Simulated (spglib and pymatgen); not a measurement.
**Na$_{3}$GeTe$_{3}$: a form to analyse**

Space group P2₁/c (No. 14); a = 8.9134 Å, b = 13.0722 Å, c = 9.0703 Å, α = γ = 90.00°, β = 119.77°

```json
[
 {"atom": "Na", "site": "4e", "symmetry": "1", "x": "0.0060", "y": "0.8475", "z": "0.0233"},
 {"atom": "Na", "site": "4e", "symmetry": "1", "x": "0.2297", "y": "0.5573", "z": "0.0292"},
 {"atom": "Na", "site": "4e", "symmetry": "1", "x": "0.4717", "y": "0.2691", "z": "0.2304"},
 {"atom": "Ge", "site": "4e", "symmetry": "1", "x": "0.6536", "y": "0.0100", "z": "0.0349"},
 {"atom": "Te", "site": "4e", "symmetry": "1", "x": "0.7512", "y": "0.1983", "z": "0.1352"},
 {"atom": "Te", "site": "4e", "symmetry": "1", "x": "0.3423", "y": "0.0287", "z": "0.2453"},
 {"atom": "Te", "site": "4e", "symmetry": "1", "x": "0.1577", "y": "0.3763", "z": "0.2313"}
]
```

Primitive lattice vectors (Å):
```
 8.9134   0.0000   0.0000
 0.0000  13.0722   0.0000
-4.5033   0.0000   7.8734
```

Give the reciprocal lattice vectors (with 2π) and the volume of the Brillouin zone.

rows in 1/Å:
```
0.7049  0.0000  0.4032
0.0000  0.4807  0.0000
0.0000  0.0000  0.7980
```

Zone volume 0.2704 Å⁻³.

Reduce the Γ-centred 4×2×4 Monkhorst–Pack mesh by symmetry and time reversal: how many points are left?

20 of 32.

The structure is the DFT-relaxed one (GGA, GGA+U or r2SCAN) of Materials Project entry mp-16930. Analysis: spglib and pymatgen, 0.01 Å.
